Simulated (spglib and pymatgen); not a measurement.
Simulated powder pattern, Cu Kα1, λ = 1.54056 Å (kinematic, ideal powder, no thermal factors, no anomalous dispersion; the 14 strongest lines at most, above 1 %, up to 2θ = 90°):

```json
[
 {"2θ (°)": "23.12", "I/Imax (%)": "73"},
 {"2θ (°)": "23.66", "I/Imax (%)": "42"},
 {"2θ (°)": "30.66", "I/Imax (%)": "44"},
 {"2θ (°)": "32.60", "I/Imax (%)": "47"},
 {"2θ (°)": "38.13", "I/Imax (%)": "100"},
 {"2θ (°)": "41.21", "I/Imax (%)": "30"},
 {"2θ (°)": "45.08", "I/Imax (%)": "11"},
 {"2θ (°)": "46.15", "I/Imax (%)": "20"},
 {"2θ (°)": "47.03", "I/Imax (%)": "23"},
 {"2θ (°)": "48.39", "I/Imax (%)": "25"},
 {"2θ (°)": "51.74", "I/Imax (%)": "12"},
 {"2θ (°)": "56.49", "I/Imax (%)": "10"},
 {"2θ (°)": "75.89", "I/Imax (%)": "8.1"},
 {"2θ (°)": "81.77", "I/Imax (%)": "8.6"}
]
```

### Question
To which candidate does the pattern belong?
A) SbHO3, Fdd2 (No. 43), a = 9.9260 Å, b = 10.6229 Å, c = 10.6054 Å, α = β = γ = 90.00°
B) ZnH2O2, P2₁2₁2₁ (No. 19), a = 4.7945 Å, b = 5.0422 Å, c = 8.5447 Å, α = β = γ = 90.00°
C) Cs2BeO2, P2₁/c (No. 14), a = 8.1384 Å, b = 6.1271 Å, c = 11.7338 Å, α = γ = 90.00°, β = 131.13°
D) BeH2O2, P2₁2₁2₁ (No. 19), a = 4.4652 Å, b = 4.6113 Å, c = 6.9585 Å, α = β = γ = 90.00°

### Answer
D, BeH2O2, P2₁2₁2₁ (No. 19), a = 4.4652 Å, b = 4.6113 Å, c = 6.9585 Å, α = β = γ = 90.00°

Other candidates: SbHO3, DFT-relaxed, Materials Project mp-626218; Cs2BeO2, DFT-relaxed, Materials Project mp-755292; ZnH2O2, DFT-relaxed, Materials Project mp-625830.

Coordinates from mp-697136 of the Materials Project (computed, not measured). (spglib and pymatgen; tolerance 0.01 Å.)
